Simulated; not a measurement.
# The 1T-CaClI bilayer (AA) between two gates

Aim: screening and gap of the neutral 1T-CaClI bilayer (AA) between oppositely charged gates.

Main program and level: unnamed code; plane-wave DFT, PBE-D3(BJ), built-in PAW.

### 1. Starting point

The cell holds 6 atoms: 2 I, 2 Ca and 2 Cl. Its edges and angles: a = 4.156 Å, b = 4.156 Å, c = 50.196 Å, α = 90.0°, β = 90.0°, γ = 120.0°. Regions: layer 1: 1T-CaClI, 3 atoms (1 I, 1 Ca and 1 Cl); layer 2: 1T-CaClI, 3 atoms (1 I, 1 Ca and 1 Cl). Vacuum lies along c.

### 2. Relaxation

The starting cell is a guess, so the in-plane lattice and the atoms are relaxed first, with the slab cut off from its images along the normal.

The input, input.yaml:

```yaml
crystal:
  lattice:
    - [4.156226, 0.0, 0.0]
    - [-2.078113, 3.5993972999, 0.0]
    - [0.0, 0.0, 50.1955016889]
  atoms:
    - { symbol: I, position: [0.6666666667, 0.3333333333, 0.4044187092] }
    - { symbol: Ca, position: [0.0, 0.0, 0.4429495851] }
    - { symbol: Cl, position: [0.3333333333, 0.6666666667, 0.4681246337] }
    - { symbol: I, position: [0.6666666667, 0.3333333333, 0.5318753663] }
    - { symbol: Ca, position: [0.0, 0.0, 0.5704062422] }
    - { symbol: Cl, position: [0.3333333333, 0.6666666667, 0.5955812908] }
  periodic: [true, true, false]
kpoints:
  mp_grid: { grid: [12, 12, 1] }
hamiltonian:
  xc: pbe
  dispersion: d3bj
scf:
  occupations: { method: fermi_dirac, width: 0.05 }
  convergence: { dr2_threshold: 1.0e-09 }
relax:
  f_tol: 0.004
  max_steps: 90
  cell: {}
output:
  write_potential: true
  write_density: true
  volumetric_format: npy
```

Run with:

```bash
> dft run input.yaml --threads 4 --pin off --max-ram 6144MiB --backend cpu --events-out ev --progress --plain --runs-dir out
```

Numbers of over 12 decimals in the logs are rounded to 6 here.

Log:

```text
Warning: relax.cell: scf.convergence.dr2_threshold = 1e-9 eV is looser than the 1.56256638308e-10 eV advised for a relaxation that steers and ends on the stress (1e-10 eV for each atom of the cell: 6, times the square of relax.cell.stress_2d_tol = 0.05 N/m over 19.6 Å (the atoms' height at the walk's start and 5 Å past either face), 2.552e-2 GPa, over a crystal's default 0.05). What an SCF threshold leaves in a stress goes as its square root, and in the free energy as the threshold itself, and one threshold admits the most on a small cell: [figures from the program's tests cut] Set scf.convergence.dr2_threshold to 1.56256638308e-10 eV or tighter. [rest of the remark cut]
Engine: dft, x86_64-unknown-linux-gnu
Pseudopotentials: kind: paw
Pseudopotential: I, paw, valence charge 17, recommended cutoff 420 eV (normal), I.paw
Pseudopotential: Ca, paw, valence charge 10, recommended cutoff 420 eV (normal), Ca.paw
Pseudopotential: Cl, paw, valence charge 7, recommended cutoff 420 eV (normal), Cl.paw
Functional definition: PBE
  parameter kappa = 0.804
  parameter beta = 0.066725
  exchange = pbe_x(kappa = kappa, mu = beta*pi^2/3)
  correlation = pbe_c(beta = beta)
Crystal: 6 atoms, lattice volume = 750.920 Å³
Basis set: ecut = 420 eV, 14477 PW (Γ), exchange–correlation on 60×60×720 points (8 copies of the dense FFT grid, shifted against one another)
Bands: 41, of which v1, the nominal top of the filled ones, is band 34 counted from 1 (33 counted from 0)
Symmetry: 6 space group operations
Space group: P3m1 (ITA 156), of the structure as read, at distance tolerance 9.1e-5 Å
k-points: 19 of 144 (time reversal used)
Non-local potential: I, projectors of the file, l = 0: 2, l = 1: 2, l = 2: 2, l = 3: 2
Non-local potential: Ca, projectors of the file, l = 0: 3, l = 1: 2, l = 2: 2
Non-local potential: Cl, projectors of the file, l = 0: 2, l = 1: 2, l = 2: 2
PAW form: soft (Blöchl's): semilocal exchange-correlation on the pseudo side does not see the compensation charge
PAW one-centre angular grid: I, 590 points (default); XC on 64 Gauss nodes
PAW one-centre angular grid: Ca, 110 points (default); XC on 64 Gauss nodes
PAW one-centre angular grid: Cl, 110 points (default); XC on 64 Gauss nodes
Initial density: superposition of atomic densities (neutral atoms: chi_scale 0, normalization atom), corrected by the library's trained network
Initial wavefunctions: pseudopotential atomic-orbital guess
Functional: x = pbe(κ = 0.804, μ = 0.219515), c = pbe(β = 0.066725)
SCF iter   1: F=—  HF=-20831.767686 eV  |F-HF|=—  |Δ(HF+E_count)|=         —  Δρ=5.04e-4  dr2=4.86e-3  ethr=1.77e-3  ⟨swp⟩=24.5  Hψ=7281  notcnv=0
preconditioner: auto → Resta (q_TF=auto, 1.828 Å⁻¹)  ε∞=1.8  [insulator: Δε(μ)=3.140 eV  Ē_g=8.228 eV  σ=0.050 eV  W_gap=1.00  n_scr=82 (ndim 8)  ℏωp=7.2 eV  f_vac=0.737  D(μ)=0.00/eV (n_scr^D=0)  ε∞_Penn≈1.8  vacuum switching on, ρ_ref=4.9e-3 e/Å³]
SCF iter   2: F=—  HF=-20831.769434 eV  |F-HF|=—  |Δ(HF+E_count)|=   1.75e-3  Δρ=2.53e-4  dr2=9.57e-4  ethr=7.15e-6  ⟨swp⟩=3.6  Hψ=2020  notcnv=0  defer=28
SCF iter   3: F=—  HF=-20831.769593 eV  |F-HF|=—  |Δ(HF+E_count)|=   1.59e-4  Δρ=1.01e-4  dr2=1.76e-4  ethr=1.41e-6  ⟨swp⟩=3.2  Hψ=1538  notcnv=0  defer=28
SCF iter   4: F=—  HF=-20831.769624 eV  |F-HF|=—  |Δ(HF+E_count)|=   3.13e-5  Δρ=4.31e-5  dr2=4.13e-5  ethr=2.60e-7  ⟨swp⟩=3.1  Hψ=1321  notcnv=0  defer=28
SCF iter   5: F=—  HF=-20831.769623 eV  |F-HF|=—  |Δ(HF+E_count)|=   4.63e-7  Δρ=1.64e-5  dr2=3.19e-6  ethr=6.07e-8  ⟨swp⟩=3.6  Hψ=1357  notcnv=0  defer=28
SCF iter   6: F=—  HF=-20831.769293 eV  |F-HF|=—  |Δ(HF+E_count)|=   3.30e-4  Δρ=5.57e-6  dr2=2.60e-7  ethr=4.69e-9  ⟨swp⟩=2.7  Hψ=1211  notcnv=0  defer=36
SCF iter   7: F=—  HF=-20831.769293 eV  |F-HF|=—  |Δ(HF+E_count)|=   1.66e-7  Δρ=1.58e-6  dr2=2.15e-8  ethr=3.83e-10  ⟨swp⟩=3.2  Hψ=1494  notcnv=0  defer=36
SCF iter   8: F=—  HF=-20831.769293 eV  |F-HF|=—  |Δ(HF+E_count)|=   3.48e-8  Δρ=4.81e-7  dr2=2.07e-9  ethr=3.16e-11  ⟨swp⟩=2.9  Hψ=1417  notcnv=0  defer=36
SCF iter   9: F=-20831.769293 eV  HF=-20831.769293 eV  |F-HF|=8.73e-11  |Δ(HF+E_count)|=   1.99e-9  Δρ=1.72e-7  dr2=6.07e-10  ethr=1.47e-12  ⟨swp⟩=11.5  Hψ=5455  notcnv=0
SCF 1 converged in 9 iterations: F = -20831.769293 eV  dr2 = 6.07e-10
  greatest PAW one-centre occupation: 0.999 electrons in one spin orbital (limit 2), on the I atom at site 3 (counted from 0), in its partial waves of l = 2
relax step   1: F+E_penalty+E_count = -20831.76929349 eV  Δ(F+E_penalty+E_count) = +0.000e0 eV  max|allowed force component| = 3.405e-1 eV/Å  Δτ_max = 0.0000 Å  P = +2.330 N/m  Ω = 750.920 Å³  fix = [c, alpha, beta]  reactions: c +0.000 N/m  (9 SCF iters, accepted)
Crystal: 6 atoms, lattice volume = 768.785 Å³
Basis set: ecut = 420 eV, 14825 PW (Γ), exchange–correlation on 60×60×720 points (8 copies of the dense FFT grid, shifted against one another)
Initial density: handed on by an earlier stage of this run
Initial wavefunctions: those handed on with the density
iter 1 solved again at ethr=9.77e-5 eV; its pass at ethr=3.10e-3 eV (dr2=6.64e-2 eV) is discarded
SCF iter   1: F=—  HF=-20831.830771 eV  |F-HF|=—  |Δ(HF+E_count)|=         —  Δρ=1.23e-3  dr2=6.78e-2  ethr=9.77e-5  ⟨swp⟩=3.3  Hψ=5539  notcnv=0  defer=1
preconditioner: auto → Resta (q_TF=auto, 1.821 Å⁻¹)  ε∞=1.8  [insulator: Δε(μ)=3.052 eV  Ē_g=8.179 eV  σ=0.050 eV  W_gap=1.00  n_scr=82 (ndim 8)  ℏωp=7.1 eV  f_vac=0.737  D(μ)=0.00/eV (n_scr^D=0)  ε∞_Penn≈1.8  vacuum switching on, ρ_ref=4.9e-3 e/Å³]
SCF iter   2: F=—  HF=-20831.812112 eV  |F-HF|=—  |Δ(HF+E_count)|=   1.87e-2  Δρ=6.86e-4  dr2=4.55e-3  ethr=9.77e-5  ⟨swp⟩=4.8  Hψ=1937  notcnv=0  defer=26
SCF iter   3: F=—  HF=-20831.811109 eV  |F-HF|=—  |Δ(HF+E_count)|=   1.00e-3  Δρ=2.78e-4  dr2=9.18e-4  ethr=6.69e-6  ⟨swp⟩=3.2  Hψ=1383  notcnv=0  defer=28
SCF iter   4: F=—  HF=-20831.811126 eV  |F-HF|=—  |Δ(HF+E_count)|=   1.73e-5  Δρ=1.07e-4  dr2=2.84e-4  ethr=1.35e-6  ⟨swp⟩=2.3  Hψ=1064  notcnv=0  defer=28
SCF iter   5: F=—  HF=-20831.811110 eV  |F-HF|=—  |Δ(HF+E_count)|=   1.61e-5  Δρ=4.30e-5  dr2=1.02e-5  ethr=4.17e-7  ⟨swp⟩=2.9  Hψ=1058  notcnv=0  defer=28
SCF iter   6: F=—  HF=-20831.811122 eV  |F-HF|=—  |Δ(HF+E_count)|=   1.21e-5  Δρ=9.00e-6  dr2=8.60e-7  ethr=1.50e-8  ⟨swp⟩=3.1  Hψ=1328  notcnv=0  defer=28
SCF iter   7: F=—  HF=-20831.810787 eV  |F-HF|=—  |Δ(HF+E_count)|=   3.35e-4  Δρ=2.65e-6  dr2=1.65e-7  ethr=1.26e-9  ⟨swp⟩=3.0  Hψ=1391  notcnv=0  defer=30
SCF iter   8: F=—  HF=-20831.810787 eV  |F-HF|=—  |Δ(HF+E_count)|=   4.89e-9  Δρ=1.24e-6  dr2=1.96e-8  ethr=2.42e-10  ⟨swp⟩=3.8  Hψ=1633  notcnv=0  defer=30
[...]
SCF iter   8: F=—  HF=-20831.826290 eV  |F-HF|=—  |Δ(HF+E_count)|=   6.27e-9  Δρ=5.76e-7  dr2=1.75e-9  ethr=3.89e-11  ⟨swp⟩=2.9  Hψ=1281  notcnv=0  defer=4
SCF iter   9: F=-20831.826290 eV  HF=-20831.826290 eV  |F-HF|=1.30e-9  |Δ(HF+E_count)|=   4.70e-9  Δρ=1.93e-7  dr2=1.85e-10  ethr=1.47e-12  ⟨swp⟩=10.2  Hψ=5151  notcnv=0
SCF 3 converged in 9 iterations: F = -20831.826290 eV  dr2 = 1.85e-10
relax step   3: F+E_penalty+E_count = -20831.82628962 eV  Δ(F+E_penalty+E_count) = -1.550e-2 eV  max|allowed force component| = 5.440e-2 eV/Å  Δτ_max = 0.0496 Å  P = +0.313 N/m  Ω = 778.597 Å³  energy of the carried Pulay correction = -3.984e-4 eV  fix = [c, alpha, beta]  reactions: c +0.000 N/m  (9 SCF iters, accepted)
[...]
relax step   4: F+E_penalty+E_count = -20831.82742825 eV  Δ(F+E_penalty+E_count) = -1.139e-3 eV  max|allowed force component| = 5.845e-2 eV/Å  Δτ_max = 0.0214 Å  P = -0.194 N/m  Ω = 789.234 Å³  energy of the carried Pulay correction = -5.477e-4 eV  fix = [c, alpha, beta]  reactions: c -0.000 N/m  (8 SCF iters, accepted)
[...]
relax step   5: F+E_penalty+E_count = -20831.82833771 eV  Δ(F+E_penalty+E_count) = -9.095e-4 eV  max|allowed force component| = 9.342e-3 eV/Å  Δτ_max = 0.0146 Å  P = -0.009 N/m  Ω = 787.805 Å³  energy of the carried Pulay correction = -5.278e-4 eV  fix = [c, alpha, beta]  reactions: c -0.000 N/m  (7 SCF iters, accepted)
[...]
relax step   6: F+E_penalty+E_count = -20831.82836247 eV  Δ(F+E_penalty+E_count) = -2.477e-5 eV  max|allowed force component| = 1.352e-3 eV/Å  Δτ_max = 0.0019 Å  P = -0.005 N/m  Ω = 787.433 Å³  energy of the carried Pulay correction = -5.226e-4 eV  fix = [c, alpha, beta]  reactions: c -0.000 N/m  (6 SCF iters, accepted)
Initial wavefunctions: pseudopotential atomic-orbital guess (no wavefunctions were taken with the density)
iter 1 solved again at ethr=5.91e-6 eV; its pass at ethr=3.10e-3 eV (dr2=4.02e-3 eV) is discarded
SCF iter   1: F=—  HF=-20831.803807 eV  |F-HF|=—  |Δ(HF+E_count)|=         —  Δρ=2.73e-4  dr2=1.67e-5  ethr=5.91e-6  ⟨swp⟩=4.9  Hψ=9519  notcnv=0
eigensolver tolerance schedule: the retry pair's looser diagonalisation over-reported the residual by 239.69 of it (diagonalisation noise at 0.84 of the residual, at the tolerance the schedule requests for it); recorded, not acted on — ethr = c·dr2/N_el stays at c = 1.0e-1
preconditioner: auto → Resta (q_TF=auto, 1.814 Å⁻¹)  ε∞=1.7  [insulator: Δε(μ)=3.403 eV  Ē_g=8.127 eV  σ=0.050 eV  W_gap=1.00  n_scr=82 (ndim 8)  ℏωp=7.0 eV  f_vac=0.739  D(μ)=0.00/eV (n_scr^D=0)  ε∞_Penn≈1.7  vacuum switching on, ρ_ref=4.8e-3 e/Å³]
SCF iter   2: F=—  HF=-20831.821138 eV  |F-HF|=—  |Δ(HF+E_count)|=   1.73e-2  Δρ=1.37e-4  dr2=4.18e-6  ethr=2.45e-8  ⟨swp⟩=4.3  Hψ=1829  notcnv=0
SCF iter   3: F=—  HF=-20831.827466 eV  |F-HF|=—  |Δ(HF+E_count)|=   6.33e-3  Δρ=4.78e-5  dr2=9.23e-7  ethr=6.14e-9  ⟨swp⟩=3.6  Hψ=1438  notcnv=0
SCF iter   4: F=—  HF=-20831.828778 eV  |F-HF|=—  |Δ(HF+E_count)|=   1.31e-3  Δρ=8.73e-6  dr2=2.97e-7  ethr=1.36e-9  ⟨swp⟩=3.5  Hψ=1517  notcnv=0
SCF iter   5: F=—  HF=-20831.828858 eV  |F-HF|=—  |Δ(HF+E_count)|=   8.01e-5  Δρ=1.71e-6  dr2=1.67e-8  ethr=4.36e-10  ⟨swp⟩=3.0  Hψ=1435  notcnv=0
SCF iter   6: F=—  HF=-20831.828864 eV  |F-HF|=—  |Δ(HF+E_count)|=   6.03e-6  Δρ=4.11e-7  dr2=1.65e-9  ethr=2.45e-11  ⟨swp⟩=3.1  Hψ=1335  notcnv=0
SCF iter   7: F=-20831.828865 eV  HF=-20831.828865 eV  |F-HF|=3.55e-9  |Δ(HF+E_count)|=   4.80e-7  Δρ=1.22e-7  dr2=4.23e-10  ethr=1.47e-12  ⟨swp⟩=17.7  Hψ=6198  notcnv=0
SCF 7 converged in 7 iterations: F = -20831.828865 eV  dr2 = 4.23e-10
relax step   7: F+E_penalty+E_count = -20831.82886452 eV  Δ(F+E_penalty+E_count) = -5.021e-4 eV  max|allowed force component| = 1.361e-3 eV/Å  Δτ_max = 0.0000 Å  P = -0.006 N/m  Ω = 787.433 Å³  fix = [c, alpha, beta]  reactions: c -0.000 N/m  stress off target by 6.26e-3 N/m on what of the cell is left free  SCF on the basis re-selected at this cell (its energy is not comparable with the rows above)  (7 SCF iters)
basis re-selected at this cell: Δ(F+E_penalty+E_count) = -5.021e-4 eV, ΔP = -0.001 N/m vs the last step (what re-selecting the basis moved, of the pressure what is left beyond the Pulay correction that the steps carried, after the strain that the cell walked since its last selection, with what the two solves' SCF thresholds leave and, on support functions, any second-order correction that the steps lacked; it is no m [...]
WARN: The output density's exchange-correlation potential varies sharply where the density is thin. Do not read a vacuum level from v_tot or v_xc, or from such a field of the output density. On a cell that repeats whose density bears no net charge and no dipole along the vacuum's axis use v_es (v_loc + v_h of the components); under efield.dipole_correction with no amplitude use v_es + v_field, which holds any externa [...]
SCF converged after 7 iterations
Free energy (F): -20831.828865 eV
Harris-Foulkes:  -20831.828865 eV  (|F-HF|=3.55e-9)
Internal energy: -20831.828865 eV  (E = F + TS)
E sigma→0 (E₀):  -20831.828865 eV
Fermi energy:    -4.476872 eV
--- Per-component energies (eV) ---
  E_band       = -1853.901463
  E_kinetic    = 1256.984198
  E_local      = -234935.846722  (includes V_loc(G=0)·N_el)
  E_nonlocal   = 3.137781
  E_hartree    = 116812.775959
  E_xc         = -746.633373
  E_vxc        = -845.864437  (∫ρ·V_xc dr)
  E_paw        = -12668.920335  (= ΣΔE_a)
  E_vpaw       = -957.861699  (= ΣTr[D̂ρ^β])
  E_aug_tail   = 0.000153  (compensation charges beyond the density's cutoff)
  E_ewald      = 109447.987604
  E_disp       = -1.314130  (pairwise vdW)
  E_smearing   = -0.000000  (= −TS)
  E_closure    = 0.000000  (closes the sum)
  Σ components = -20831.828865   (vs F -20831.828865, Δ=0.00e0)
--- Forces (eV/Å), atoms counted from 1 ---
  atom   1  I      0.00000000     0.00000000    -0.00029074
  atom   2  Ca     0.00000000    -0.00000000    -0.00001742
  atom   3  Cl     0.00000000    -0.00000000     0.00135980
  atom   4  I      0.00000000     0.00000000    -0.00131627
  atom   5  Ca     0.00000000    -0.00000000     0.00028777
  atom   6  Cl     0.00000000    -0.00000000    -0.00002743
  max |Σ_I F_I| component: 4.30e-6 eV/Å
--- 2D stress c σ (N/m, compression-positive) ---
       -0.006264      -0.000000       0.000000
       -0.000000      -0.006264       0.000000
        0.000000       0.000000      -0.000000
  P = ½ c Tr σ = -0.0063 N/m
--- Band table (eV; the first three rows and the last of 19) ---
  k-point 0: bands = [... 30 lower, -6.6644, -6.6644, -6.1698, -6.1698, -2.2685 (-2.2685°), -1.9930 (-1.9930°), -1.9930 (-1.9930°), -1.8980 (-1.8980°), ... 3 higher]
  k-point 1: bands = [... 30 lower, -6.8467, -6.7080, -6.3577, -6.2138, -2.1901 (-2.1901°), -2.0195 (-2.0195°), -1.9180 (-1.9180°), -1.7914 (-1.7914°), ... 3 higher]
  k-point 2: bands = [... 30 lower, -7.1297, -6.8203, -6.7640, -6.3273, -2.2932, -1.8573 (-1.8573°), -1.7707 (-1.7707°), -1.7214 (-1.7214°), ... 3 higher]
  k-point 18: bands = [... 30 lower, -7.6337, -7.5938, -7.5886, -7.1279, -1.8551, -1.6928, -1.3939, -1.3759, ... 3 higher]
  ° read free of the cell's end (the report's vacuum.weakly_bound_levels)
--- Relaxed structure (6 steps of the walk, 6 accepted, 1 SCFs on fresh bases) ---
  F+E_penalty+E_count = -20831.82886452 eV   max|allowed force component| = 1.361e-3 eV/Å   (the final SCF, on the basis selected at the relaxed cell)
  cell:  # Å, volume = 787.4332 Å³
    - [4.256074, 0, 0]
    - [-2.128037, 3.685868, 0]
    - [0, 0, 50.1955016889]
  atoms:
    - { symbol: I, position: [0.666667, 0.333333, 0.405441] }
    - { symbol: Ca, position: [2.3128455838726346e-19, 0, 0.443099] }
    - { symbol: Cl, position: [0.333333, 0.666667, 0.468741] }
    - { symbol: I, position: [0.666667, 0.333333, 0.531650] }
    - { symbol: Ca, position: [-1.7983515198060815e-18, 0, 0.569245] }
    - { symbol: Cl, position: [0.333333, 0.666667, 0.595181] }
```

Run time: 93 s. Hardware: 4 threads of Intel Xeon Platinum 8488C (Sapphire Rapids), shared host; peak memory 1.4 GiB.

Relaxation path:

```
step  energy less that of the first step (eV)  largest force component (eV/Å)  volume (Å³)
   1                                   0.0000                          0.3405       750.92
   2                                  -0.0415                          0.1978       768.78
   3                                  -0.0570                          0.0544       778.60
   4                                  -0.0581                          0.0584       789.23
   5                                  -0.0590                          0.0093       787.80
   6                                  -0.0591                          0.0014       787.43
  7*                                  -0.0596                          0.0014       787.43
```

Relaxation steps marked * repeat the geometry before them on a plane-wave basis chosen anew for their cell, so energy and pressure can jump there.

The run keeps the 6 symmetry operations that it works with, so distortions that break them were not tested.

```
cell as run  before  after  change
      a (Å)   4.156  4.256  +2.4 %
      b (Å)   4.156  4.256  +2.4 %
```

The atoms that moved most (Å, along periodic axes as changes of fractional coordinates times the final cell, across vacuum about the mean position):

```
atom     dx     dy      dz  length
 Ca5  0.000  0.000  -0.058   0.058
  I1  0.000  0.000   0.051   0.051
 Cl3  0.000  0.000   0.031   0.031
 Cl6  0.000  0.000  -0.020   0.020
  I4  0.000  0.000  -0.011   0.011
 Ca2  0.000  0.000   0.007   0.007
```

Final coordinates:

```xyz
6
Lattice="4.2561 0.0000 0.0000 -2.1280 3.6859 0.0000 0.0000 0.0000 50.1955" Properties=species:S:1:pos:R:3
I     2.1280    1.2286   20.3513
Ca    0.0000    0.0000   22.2416
Cl    0.0000    2.4572   23.5287
I     2.1280    1.2286   26.6864
Ca    0.0000    0.0000   28.5735
Cl    0.0000    2.4572   29.8754
```

Numbers from this step:

| Quantity | Value |
| --- | --- |
| gap on the k-mesh | 3.402 eV |

The lattice constant a goes from 4.156 to 4.256 Å.

[end of part 1 of 3]

[Logs are printed without paths, hosts, clocks, repeated set-up lines and the standing remarks that a program may print on its own settings, such as how far it seeks lower states.]

[Hosts, paths, dates, database ids (printed as entryN), source tags and the programs' standing remarks are cut or masked in the printed files.]

[Maps of the electrostatic potential energy from the program leave out the sawtooth potential of an applied field or a dipole correction, so their vacuum need not be flat; planar profiles and work functions include it.]
